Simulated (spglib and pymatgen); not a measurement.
Space group Pnma (No. 62); a = 6.9185 Å, b = 4.0115 Å, c = 8.0841 Å, α = β = γ = 90.00°

| atom | site | symmetry | x | y | z |
|---|---|---|---|---|---|
| Tb | 4c | .m. | 0.0386 | 0.2500 | 0.3156 |
| Zn | 4c | .m. | 0.1361 | 0.2500 | 0.9373 |
| Rh | 4c | .m. | 0.2437 | 0.7500 | 0.1236 |

Decompose the zone-centre vibrations into irreducible representations and say which are IR or Raman active.

Point group mmm, 12 atoms in the primitive cell, 36 modes. Γ = 6Ag + 3B1g + 6B2g + 3B3g + 3Au + 6B1u + 3B2u + 6B3u. Acoustic: B1u + B2u + B3u. IR active: 5B1u + 2B2u + 5B3u. Raman active: 6Ag + 3B1g + 6B2g + 3B3g. Silent: 3Au. (Labels as in phonopy's character tables, standard setting.)

The structure is the DFT-relaxed one (GGA, GGA+U or r2SCAN) of Materials Project entry mp-13378. (spglib and pymatgen; tolerance 0.01 Å.)
